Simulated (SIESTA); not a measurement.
SIESTA run on the (100) slab of TiC (cut from a parent of space group no. 225; 8 atoms in the cell): self-consistent single point.

Computed with GGA PBE, numerical atomic orbitals TZP, PseudoDojo PBE standard norm-conserving potentials (rewritten from UPF to PSML) in SIESTA.

```
CELL_PARAMETERS angstrom
      3.05259     0.00000     0.00000
     -3.05259     3.05259     0.00000
      0.00000     0.00000    20.47550
ATOMIC_POSITIONS crystal
  C  0.00000 0.00000 0.34187
  C  0.00000 0.50000 0.44729
  C  0.00000 0.00000 0.55271
  C  0.00000 0.50000 0.65813
  Ti 0.00000 0.00000 0.44729
  Ti 0.00000 0.50000 0.34187
  Ti 0.00000 0.00000 0.65813
  Ti 0.00000 0.50000 0.55271
```

Reference input (self-consistent single point, DFT, GGA PBE, numerical atomic orbitals TZP, PseudoDojo PBE standard norm-conserving potentials (rewritten from UPF to PSML)): XC.functional = GGA; XC.authors = PBE; potentials = PseudoDojo PBE standard; PAO.BasisSize = TZP; PAO.EnergyShift = 0.005 Ry; MeshCutoff = 300 Ry; kgrid.MonkhorstPack = 7 7 1; OccupationFunction = FD; ElectronicTemperature = 0.1 eV; MaxSCFIterations = 150; SCF.Mixer.Method = Pulay; SCF.Mixer.Weight = 0.25. This run's input differs from it in these lines:

```diff
@@ -34,4 +34,4 @@
 %block kgrid.MonkhorstPack
-    7   0   0  0.0
-    0   7   0  0.0
+   11   0   0  0.0
+    0  11   0  0.0
     0   0   1  0.0
```

Log, with long lists cut:

```
        iscf     Eharris(eV)        E_KS(eV)     FreeEng(eV)     dDmax    Ef(eV) dHmax(eV)
   scf:    1    -6958.567768    -7081.572971    -7081.580275  1.825964 -7.477434 17.530300
   scf:    2    -7105.000492    -7114.278260    -7114.328093  0.338128 -5.985683 10.747428
   scf:    3    -7100.395428    -7114.998346    -7115.054773  0.150721 -6.304483 12.206334
   scf:    4    -7120.326273    -7118.686748    -7118.731638  0.081153 -5.936262  3.155734
   scf:    5    -7119.002647    -7118.990555    -7119.036737  0.050696 -5.692537  0.354714
   [... 8 lines left out ...]
   scf:   14    -7119.002037    -7119.002036    -7119.049216  0.000056 -5.543010  0.000129
   scf:   15    -7119.002038    -7119.002037    -7119.049216  0.000074 -5.542982  0.000029
   scf:   16    -7119.002037    -7119.002037    -7119.049216  0.000013 -5.542976  0.000021
   scf:   17    -7119.002037    -7119.002037    -7119.049216  0.000004 -5.542978  0.000017
SCF Convergence by DM+H criterion
max |DM_out - DM_in|         :     0.0000044399
max |H_out - H_in|      (eV) :     0.0000174893
SCF cycle converged after 17 iterations

Using DM_out to compute the final energy and forces

siesta: E_KS(eV) =            -7119.0020

siesta: E_KS - E_eggbox =     -7119.0020

siesta: Atomic forces (eV/Ang):
     1   -0.000000   -0.000000   -1.050113
     2   -0.000000   -0.000000   -0.487125
     3   -0.000000   -0.000000    0.487123
     4    0.000000    0.000000    1.050113
     5   -0.000000    0.000000    0.205320
     6   -0.000000    0.000000    1.397118
     7   -0.000000    0.000000   -1.397117
     8    0.000000    0.000000   -0.205319
   Tot   -0.000000    0.000000   -0.000000
   Max    1.397118
   Res    0.527109    sqrt( Sum f_i^2 / 3N )
   Max    1.397118    constrained

   [... lines left out ...]
siesta: FreeEng =     -7119.049216
   [... lines left out ...]

siesta: Cell volume =        190.796575 Ang**3

siesta: Pressure (static):
siesta:                Solid            Molecule  Units
siesta:          -0.00016571         -0.00013452  Ry/Bohr**3
siesta:          -0.01521440         -0.01235139  eV/Ang**3
siesta:         -24.37615667        -19.78910501  kBar

siesta: Electric dipole (a.u.)  =   -0.000000   -0.000000   -0.000001
siesta: Electric dipole (Debye) =   -0.000000   -0.000000   -0.000003
```

The run converged in 17 iterations. Against the reference run the free energy is nearly the same (within 1 meV/atom) and the largest force goes from 1.385 to 1.397 eV/Å.

The starting cell has typed, rounded lattice constants, without a prior relaxation at this level. The slab is cut from that crystal, and its faces are unrelaxed. Its lattice was rescaled by up to half a per cent. Spin polarisation is off. Values carry the incompleteness of an atom-centred basis. Forces in this geometry exceed 1 eV/Å.

Cost on one core of a shared machine: roughly 80 s.
